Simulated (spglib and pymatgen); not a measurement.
Simulated powder pattern, Cu Kα, λ = 1.54184 Å (kinematic, ideal powder, no thermal factors, no anomalous dispersion; the 14 strongest lines at most, above 1 %, up to 2θ = 90°):

| 2θ (°) | I/Imax (%) |
|---|---|
| 19.36 | 39 |
| 22.09 | 26 |
| 28.72 | 93 |
| 31.62 | 33 |
| 32.02 | 45 |
| 34.87 | 72 |
| 35.56 | 100 |
| 35.66 | 16 |
| 37.38 | 18 |
| 37.69 | 28 |
| 47.04 | 17 |
| 54.04 | 18 |
| 58.04 | 28 |
| 59.39 | 23 |

To which candidate does the pattern belong?
A) GdAl2, Fd-3m, origin choice 1 (No. 227), a = b = c = 7.8844 Å, α = β = γ = 90.00°
B) GdAl, Cmcm (No. 63), a = 9.1695 Å, b = 7.4788 Å, c = 5.5901 Å, α = β = γ = 90.00°
C) GdTl, Pm-3m (No. 221), a = b = c = 3.8136 Å, α = β = γ = 90.00°
D) GdIn, P4/mmm (No. 123), a = b = 3.8381 Å, c = 3.7119 Å, α = β = γ = 90.00°

B, GdAl, Cmcm (No. 63), a = 9.1695 Å, b = 7.4788 Å, c = 5.5901 Å, α = β = γ = 90.00°

Other candidates: GdIn, DFT-relaxed, Materials Project mp-19819; GdAl2, DFT-relaxed, Materials Project mp-19923; GdTl, DFT-relaxed, Materials Project mp-19966.

Structure: Materials Project mp-1078585, relaxed with DFT. By spglib and pymatgen, symprec 0.01 Å.
